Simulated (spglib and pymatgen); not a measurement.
# Sc₂B₄Ru₅ in Pbam

```cif
data_B8Ru10Sc4
_chemical_formula_sum 'Sc4 B8 Ru10'
_space_group_name_H-M_alt 'Pbam'
_space_group_IT_number 55
_space_group_name_Hall '-P 2 2ab'
_cell_length_a 8.50059
_cell_length_b 10.02292
_cell_length_c 2.99042
_cell_angle_alpha 90.000
_cell_angle_beta 90.000
_cell_angle_gamma 90.000
loop_
_atom_site_label
_atom_site_type_symbol
_atom_site_symmetry_multiplicity
_atom_site_Wyckoff_symbol
_atom_site_fract_x
_atom_site_fract_y
_atom_site_fract_z
_atom_site_occupancy
Sc1 Sc 4 h 0.15724 0.18090 0.50000 1
B1 B 4 h 0.46449 0.08855 0.50000 1
B2 B 4 h 0.35243 0.39840 0.50000 1
Ru1 Ru 4 g 0.16058 0.45203 0.00000 1
Ru2 Ru 2 a 0.00000 0.00000 0.00000 1
Ru3 Ru 4 g 0.40425 0.23766 0.00000 1
```

Problem. Decompose the zone-centre vibrations into irreducible representations and say which are IR or Raman active.

Solution. Point group mmm, 22 atoms in the primitive cell, 66 modes. Γ = 10Ag + 10B1g + 5B2g + 5B3g + 6Au + 6B1u + 12B2u + 12B3u. Acoustic: B1u + B2u + B3u. IR active: 5B1u + 11B2u + 11B3u. Raman active: 10Ag + 10B1g + 5B2g + 5B3g. Silent: 6Au. (Labels as in phonopy's character tables, standard setting.)

Structure: Materials Project mp-1209048, relaxed with DFT. (spglib and pymatgen; tolerance 0.01 Å.)
